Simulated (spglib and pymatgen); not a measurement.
Space group Amm2 (No. 38); a = 8.279 Å, b = 5.087 Å, c = 8.862 Å, α = β = γ = 90.00°

| atom | site | symmetry | x | y | z |
|---|---|---|---|---|---|
| Hf | 4c | .m. | 0.1817 | 0.0000 | 0.6672 |
| Hf | 4c | .m. | 0.2949 | 0.0000 | 0.3369 |
| Al | 2a | mm2 | 0.0000 | 0.0000 | 0.1669 |
| Al | 4e | m.. | 0.5000 | 0.2484 | 0.0829 |
| Al | 2b | mm2 | 0.5000 | 0.5000 | 0.3338 |
| Fe | 4c | .m. | 0.2453 | 0.0000 | 0.9970 |
| Fe | 4d | m.. | 0.0000 | 0.2507 | 0.4155 |

Q: List all atoms of the conventional cell.

A: 24 atoms, in fractional coordinates:

| atom | x | y | z |
|---|---|---|---|
| Hf | 0.1817 | 0.0000 | 0.6672 |
| Hf | 0.1817 | 0.5000 | 0.1672 |
| Hf | 0.8183 | 0.0000 | 0.6672 |
| Hf | 0.8183 | 0.5000 | 0.1672 |
| Hf | 0.2949 | 0.0000 | 0.3369 |
| Hf | 0.2949 | 0.5000 | 0.8369 |
| Hf | 0.7051 | 0.0000 | 0.3369 |
| Hf | 0.7051 | 0.5000 | 0.8369 |
| Al | 0.0000 | 0.0000 | 0.1669 |
| Al | 0.0000 | 0.5000 | 0.6669 |
| Al | 0.5000 | 0.2484 | 0.0829 |
| Al | 0.5000 | 0.2516 | 0.5829 |
| Al | 0.5000 | 0.7484 | 0.5829 |
| Al | 0.5000 | 0.7516 | 0.0829 |
| Al | 0.5000 | 0.0000 | 0.8338 |
| Al | 0.5000 | 0.5000 | 0.3338 |
| Fe | 0.2453 | 0.0000 | 0.9970 |
| Fe | 0.2453 | 0.5000 | 0.4970 |
| Fe | 0.7547 | 0.0000 | 0.9970 |
| Fe | 0.7547 | 0.5000 | 0.4970 |
| Fe | 0.0000 | 0.2493 | 0.9155 |
| Fe | 0.0000 | 0.2507 | 0.4155 |
| Fe | 0.0000 | 0.7493 | 0.4155 |
| Fe | 0.0000 | 0.7507 | 0.9155 |

Coordinates from mp-1224488 of the Materials Project (computed, not measured). Worked out with spglib and pymatgen to 0.01 Å.
